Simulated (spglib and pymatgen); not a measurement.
This cell was written in a non-standard basis with a shifted origin.

```yaml
crystal:
  lattice:
    - [0.00000, -4.30111, 0.00000]
    - [0.00000, 4.30111, 10.62050]
    - [-3.86622, 4.30111, 0.00000]
  atoms:
    - { symbol: Ge, position: [0.94236, 0.22172, 0.72035] }
    - { symbol: Si, position: [0.60136, 0.38072, 0.22035] }
    - { symbol: Si, position: [0.59716, 0.87652, 0.22035] }
    - { symbol: Si, position: [0.94646, 0.72582, 0.72035] }
    - { symbol: Tb, position: [0.88096, 0.16032, 0.22035] }
    - { symbol: Tb, position: [0.65976, 0.93912, 0.72035] }
    - { symbol: Tb, position: [0.66266, 0.44202, 0.72035] }
    - { symbol: Tb, position: [0.88176, 0.66112, 0.22035] }
```

Problem. What is the symmetry of this crystal? Give space group, standard cell and sites.

Solution. Orthorhombic, point group mm2, Pearson symbol oP8; the primitive cell holds 8 atoms. Sites, in one of the equivalent choices of origin:

Space group Pmm2 (No. 25); a = 3.8662 Å, b = 4.3011 Å, c = 10.6205 Å, α = β = γ = 90.00°

| atom | site | symmetry | x | y | z |
|---|---|---|---|---|---|
| Tb | 1a | mm2 | 0.0000 | 0.0000 | 0.1382 |
| Tb | 1b | mm2 | 0.0000 | 0.5000 | 0.6411 |
| Tb | 1d | mm2 | 0.5000 | 0.5000 | 0.3594 |
| Tb | 1c | mm2 | 0.5000 | 0.0000 | 0.8602 |
| Si | 1b | mm2 | 0.0000 | 0.5000 | 0.9249 |
| Si | 1d | mm2 | 0.5000 | 0.5000 | 0.0756 |
| Si | 1c | mm2 | 0.5000 | 0.0000 | 0.5798 |
| Ge | 1a | mm2 | 0.0000 | 0.0000 | 0.4208 |

Structure: Materials Project mp-1217620, relaxed with DFT. Analysis: spglib and pymatgen, 0.01 Å.
